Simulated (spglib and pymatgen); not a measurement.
Simulated powder pattern, Co Kα, λ = 1.79026 Å (kinematic, ideal powder, no thermal factors, no anomalous dispersion; the 14 strongest lines at most, above 1 %, up to 2θ = 90°):

| 2θ (°) | I/Imax (%) |
|---|---|
| 28.33 | 24 |
| 40.50 | 45 |
| 45.54 | 57 |
| 50.17 | 100 |
| 58.62 | 3.9 |
| 66.36 | 5.5 |
| 77.22 | 12 |
| 80.72 | 54 |
| 87.62 | 15 |

Question: To which candidate does the pattern belong?
A. NbIr, Pmma (No. 51), a = 13.8170 Å, b = 2.8697 Å, c = 4.8590 Å, α = β = γ = 90.00°
B. NbIr3, P6₃/mmc (No. 194), a = b = 5.5653 Å, c = 4.4654 Å, α = β = 90.00°, γ = 120.00°
C. NbP, I4₁md (No. 109), a = b = 3.3498 Å, c = 11.4802 Å, α = β = γ = 90.00°
D. Nb3Ir, Pm-3n (No. 223), a = b = c = 5.1721 Å, α = β = γ = 90.00°

Answer: D, Nb3Ir, Pm-3n (No. 223), a = b = c = 5.1721 Å, α = β = γ = 90.00°

Other candidates: NbIr3, DFT-relaxed, Materials Project mp-1186231; NbP, DFT-relaxed, Materials Project mp-9339; NbIr, DFT-relaxed, Materials Project mp-1095683.

Structure: Materials Project mp-1458, relaxed with DFT. Worked out with spglib and pymatgen to 0.01 Å.
